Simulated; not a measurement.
# ZnPdF6 (R-3): the host for defect calculations, part 2 of 2

Aim: the runs on the perfect crystal ZnPdF6 (R-3) that a defect calculation needs first.

Plane-wave PAW DFT, PBEsol; relaxation of the host's cell and atoms (the session's first sound run).

So far: The starting structure; Host cell relaxation. The relaxed cell has a = 5.000, c = 13.577 Å (conventional setting).

## 3. Dielectric tensors of the host

The response to a uniform electric field gives the electronic dielectric tensor.

This step: plane-wave PAW DFPT, PBEsol; dielectric tensors, Born charges and zone-centre modes of the host.

Contents of eps/input.yaml:

```yaml
crystal:
  lattice:
    - [2.5000778653, 1.443420612, 4.5257670038]
    - [-2.5000778653, 1.443420612, 4.5257670038]
    - [0.0, -2.8868412736, 4.525766988]
  atoms:
    - { symbol: Zn, position: [0.5, 0.5, 0.5] }
    - { symbol: Pd, position: [1.0, 0.0, 0.0] }
    - { symbol: F, position: [0.3849325222, 0.1015276582, 0.7595241967] }
    - { symbol: F, position: [0.1015276582, 0.7595241967, 0.3849325222] }
    - { symbol: F, position: [0.2404758033, 0.6150674778, 0.8984723418] }
    - { symbol: F, position: [0.8984723418, 0.2404758033, 0.6150674778] }
    - { symbol: F, position: [0.6150674778, 0.8984723418, 0.2404758033] }
    - { symbol: F, position: [0.7595241967, 0.3849325222, 0.1015276582] }
basis:
  ecutwfc: 420
hamiltonian:
  xc: pbesol
kpoints:
  mp_grid: { grid: [6, 6, 6] }
scf:
  occupations: { method: fixed }
  max_iter: 100
phonons:
  method: dfpt
  dielectric: true
  rigid_motions: translations
```

Run with:

```bash
dft run input.yaml --threads 4 --pin off --max-ram 6594MiB --backend cpu --events-out ev --progress --plain --runs-dir out
```

Numbers of over 12 decimals in the logs are rounded to 6 here.

The log of the run:

```text
[...]
Crystal: 8 atoms, lattice volume = 97.992 Å³
Basis set: ecut = 420 eV, 1899 PW (Γ), exchange–correlation on 72×72×72 points (8 copies of the dense FFT grid, shifted against one another)
Bands: 44, of which v1, the nominal top of the filled ones, is band 36 counted from 1 (35 counted from 0)
Symmetry: 6 space group operations
k-points: 112 of 216 (irreducible under 1 space group operation, time reversal used)
[...]
SCF iter   1: F=—  HF=-14986.885237 eV  |F-HF|=—  |Δ(HF+E_count)|=         —  Δρ=1.59e-2  dr2=1.51e-1  ethr=1.77e-3  ⟨swp⟩=4.9  Hψ=17737  notcnv=0  defer=672
[...]
SCF iter  10: F=-14986.843300 eV  HF=-14986.843300 eV  |F-HF|=1.51e-10  |Δ(HF+E_count)|=   1.60e-9  Δρ=3.12e-7  dr2=8.32e-11  ethr=1.00e-12  ⟨swp⟩=12.8  Hψ=30441  notcnv=0
SCF 1 converged in 10 iterations: F = -14986.843300 eV  dr2 = 8.32e-11
[...]
NSCF: frozen V_eff on 6 k-points
DFPT response loops at Γ: preconditioner auto → none (the input reference at scf.mixing.eps_inf says where Resta's filter doesn't serve); β = 0.50; Broyden in place of MSR1
── the response to a field inside a basis, on 6×6×6 k-points: an SCF that follows is theirs, and a resumed run solves both again ──
Bands: 37, of which v1, the nominal top of the filled ones, is band 36 counted from 1 (35 counted from 0)
k-points: 38 of 216
[...]
Eigensolver: Dense (38 Hₖ)
SCF iter   1: F=—  HF=-14986.749851 eV  |F-HF|=—  |Δ(HF+E_count)|=         —  Δρ=6.02e-4  dr2=9.14e-5  ethr=1.00e-1
[...]
SCF iter   5: F=-14986.749865 eV  HF=-14986.749865 eV  |F-HF|=2.51e-8  |Δ(HF+E_count)|=   2.00e-7  Δρ=9.29e-6  dr2=8.83e-8  ethr=1.10e-9
SCF 1 converged in 5 iterations: F = -14986.749865 eV  dr2 = 8.83e-8
[...]
SCF converged after 10 iterations
Free energy (F): -14986.843300 eV
[...]
Internal energy: -14986.843300 eV  (E = F + TS)
E sigma→0 (E₀):  -14986.843300 eV
Fermi energy:    3.554491 eV
[...]
--- Band table (eV; the first three rows and the last of 112) ---
[...]
[... further k-points left out ...]
--- Phonons (Γ-DFPT): 7 representative perturbations + reference, on 112 of 216 k-points (Σ response iterations 29) ---
  k mesh reduced under 1 symmetry operation, with k and −k counted as one. Each operation leaves every solved perturbation unchanged. A smaller set is not considered because the run solves the response to a homogeneous field
  ASR residual: 1.248e-4 → 0.000e0 eV/Å²; symmetrization residual: 7.278e-6 eV/Å²
  ASR residual per site (eV/Å²): 5.02e-5 1.25e-4 4.36e-5 4.36e-5 4.36e-5 4.36e-5 4.36e-5 4.36e-5
  Γ frequencies (cm⁻¹): 0.00 0.00 0.00 132.49 132.49 168.62 173.72 173.72 213.46 216.47 216.47 238.40 259.23 259.23 262.43 322.53 342.38 342.38 523.47 523.47 568.10 568.95 569.61 569.61
  ε∞ (high-frequency dielectric tensor):
        3.845935     0.000000     0.000000
        0.000000     3.845935    -0.000000
        0.000000    -0.000000     4.179528
  ε⁰ (static dielectric tensor: ions relaxed, cell fixed):
        6.437089     0.000000     0.000000
        0.000000     6.437089    -0.000000
        0.000000    -0.000000     7.570838
  ε⁰ − ε∞ (ionic part):
        2.591154     0.000000     0.000000
        0.000000     2.591154    -0.000000
        0.000000    -0.000000     3.391310
  softest optical mode at Γ: 132.49 cm⁻¹; the repairs (sum rule, projections) moved no ω² at Γ by more than (1.80 cm⁻¹)²
  Born effective charges Z* (e; rows j = field, columns β = displacement):
    site 0:
         2.67665    0.40358    0.00000
        -0.40358    2.67665   -0.00000
        -0.00000   -0.00000    2.98751
    site 1:
         2.93149   -0.65565   -0.00000
         0.65565    2.93149    0.00000
         0.00000    0.00000    2.90990
    site 2:
        -0.51979   -0.17809   -0.11034
        -0.26211   -1.34959   -0.78181
        -0.23724   -0.76435   -0.98290
    site 3:
        -0.95153    0.51138   -0.62189
         0.42736   -0.91785    0.48646
        -0.54332    0.58763   -0.98290
    site 4:
        -1.33276   -0.20725    0.73224
        -0.29128   -0.53662    0.29534
         0.78056    0.17672   -0.98290
    site 5:
        -0.95153    0.51138   -0.62189
         0.42736   -0.91785    0.48646
        -0.54332    0.58763   -0.98290
    site 6:
        -0.51979   -0.17809   -0.11034
        -0.26211   -1.34959   -0.78181
        -0.23724   -0.76435   -0.98290
    site 7:
        -1.33276   -0.20725    0.73224
        -0.29128   -0.53662    0.29534
         0.78056    0.17672   -0.98290
  Z* charge neutrality: 3.686e-3 e pre-enforcement
  solved inside a basis spanned on kpoints, on 6×6×6 k-points, its susceptibility summed on 10×10×10: ε∞ is read to err by 1.2e-2, Z* by 2.1e-2 e (field_mesh: kpoints solves on kpoints); Z* is corrected for what the basis lacks
  optical modes at Γ without the LO–TO term, one row a degenerate level:
      ω (cm⁻¹)  modes    IR ((D/Å)²/amu)
        132.49      2             0.0000
        168.62      1             3.0385
        173.72      2             4.0032
        213.46      1             0.0000
        216.47      2             0.7285
        238.40      1             0.0000
        259.23      2             0.0000
        262.43      1             0.0822
        322.53      1             0.8929
        342.38      2             2.4334
        523.47      2             0.0000
        568.10      1             0.0000
        568.95      1            12.6775
        569.61      2            22.4319
  optical modes at Γ + LO–TO along q̂ = [1.0000, 0.0000, 0.0000]:
      ω (cm⁻¹)  modes    IR ((D/Å)²/amu)
        132.49      2             0.0000
        168.62      1             3.0385
        173.72      1             2.0016
        193.86      1             0.7602
        213.46      1             0.0000
        216.47      1             0.3642
        222.73      1             0.5792
        238.40      1             0.0000
        259.23      2             0.0000
        262.43      1             0.0822
        322.53      1             0.8929
        342.38      1             1.2167
        350.90      1             0.8799
        523.47      2             0.0000
        568.10      1             0.0000
        568.95      1            12.6775
        569.61      1            11.2159
        626.22      1            12.5792
  optical modes at Γ + LO–TO along q̂ = [0.0000, 1.0000, 0.0000]:
      ω (cm⁻¹)  modes    IR ((D/Å)²/amu)
        132.49      2             0.0000
        168.62      1             3.0385
        173.72      1             2.0016
        193.86      1             0.7602
        213.46      1             0.0000
        216.47      1             0.3642
        222.73      1             0.5792
        238.40      1             0.0000
        259.23      2             0.0000
        262.43      1             0.0822
        322.53      1             0.8929
        342.38      1             1.2167
        350.90      1             0.8799
        523.47      2             0.0000
        568.10      1             0.0000
        568.95      1            12.6775
        569.61      1            11.2159
        626.22      1            12.5792
  optical modes at Γ + LO–TO along q̂ = [0.0000, 0.0000, 1.0000]:
      ω (cm⁻¹)  modes    IR ((D/Å)²/amu)
        132.49      2             0.0000
        173.72      2             4.0032
        201.02      1             1.7022
        213.46      1             0.0000
        216.47      2             0.7285
        238.40      1             0.0000
        259.23      2             0.0000
        263.24      1             0.0807
        329.04      1             0.7297
        342.38      2             2.4334
        523.47      2             0.0000
        568.10      1             0.0000
        569.61      2            22.4319
        627.68      1            14.1785
```

The job ended after 3.4 min (4 threads of Arm Neoverse V2, shared host; peak memory 2.1 GiB; 13 min of CPU time).

Reading the cycles: dr2 is the Hartree energy of the density residual (eV), the measure of convergence; HF is the Harris–Foulkes estimate of the energy, which meets the free energy F at convergence.

Electronic dielectric tensor:

```
3.85 0.00 0.00
0.00 3.85 0.00
0.00 0.00 4.18
```

Static dielectric tensor:

```
6.44 0.00 0.00
0.00 6.44 0.00
0.00 0.00 7.57
```

The principal values of the electronic dielectric tensor are 3.85, 3.85 and 4.18. The principal values of the static dielectric tensor are 6.44, 6.44 and 7.57.

## 4. What came out

```yaml
primitive_cell_vectors_lengths: 5.368, 5.368, 5.368 Å
electronic_dielectric_constant: principal values (3.85, 3.85, 4.18)
static_dielectric_constant: principal values (6.44, 6.44, 7.57)
gap_on_the_k_mesh_of_the_response_run_pbesol: 1.65 eV
```

**Reading.** From the first step to the last the energy fell by 0.006 eV, across changes of basis, and the largest move was 0.034 Å (F6 and 5 other atoms alike). The k-mesh can miss the band edges, so this gap is an upper bound at this level. All at zero temperature.

[Logs are printed without paths, hosts, clocks, repeated set-up lines and the standing remarks that a program may print on its own settings, such as how far it seeks lower states.]

[Hosts, paths, dates, database ids (printed as entryN), source tags and the programs' standing remarks are cut or masked in the printed files.]

[Runs of the host that timed out are not shown.]

[For some hosts the program warned that the k-mesh of the response run may be too coarse for force constants and the static dielectric constant; such warnings are not always shown.]
